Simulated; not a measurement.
PBE-D3(BJ) against PBE0-D3(BJ) for ReO3Cl, multiplicity 1. Each level is taken at its own relaxed geometries (where no basis is named, def2-TZVP with def2 ECPs; DFT functionals carry a dispersion term only where D3 is named).

The structure compared is the lowest at PBE0-D3(BJ) among those that both levels reach and that pass the checks made (modes over 15 cm⁻¹, clear bonding, no singlet with degenerate open orbitals and, where defined, T1 under 0.022 for singlets or 0.03 for open shells and <S²> within 0.1 of the pure value). Its geometry at PBE0-D3(BJ):

```xyz
5

Re     0.0470    -0.0942     0.0000
O     -0.4119    -0.9575     1.3790
O     -0.4119    -0.9575    -1.3790
O      1.7252     0.1091     0.0000
Cl    -0.9484     1.9002     0.0000
```
Charge 0, spin multiplicity 1.

```
quantity                               PBE-D3(BJ)  PBE0-D3(BJ)  PBE-D3(BJ) − PBE0-D3(BJ)
-------------------------------------  ----------  -----------  ------------------------
mean Cl–Re bond (Å)                         2.243        2.229                    +0.014
mean O–Re bond (Å)                          1.715        1.690                    +0.024
highest mode (cm⁻¹)                          1004         1078                       -74
harmonic zero-point energy (kcal/mol)        6.74         7.13                     -0.39
```

The ab initio and DFT runs are restricted. Only some starts were tried; other isomers or loose complexes may lie lower. Modes are matched by rank, not by symmetry. 

PBE0-D3(BJ) is itself an approximate functional, so these are differences between two approximations. Differences are taken before rounding.
Like structures have the same bonds, angles within 12° and torsions within 30°; open shells and d-metal species must also agree within 0.045 Å and 12 % in the top mode, and such a diatomic may not be both longer by over 0.015 Å and stiffer by over 3 % at one level, to screen out the grossest mismatches of electronic state.
Spin–orbit coupling is left out, which matters for heavy atoms.
Bonds are judged by distance (1.2 times the sum of covalent radii, 1.32 for bridging hydrogen, 1.5 where pieces are held stiffly; atoms across a flat four-ring of two O, N, S or halogen bridges, and doubly bridged s-block atoms, are not joined).
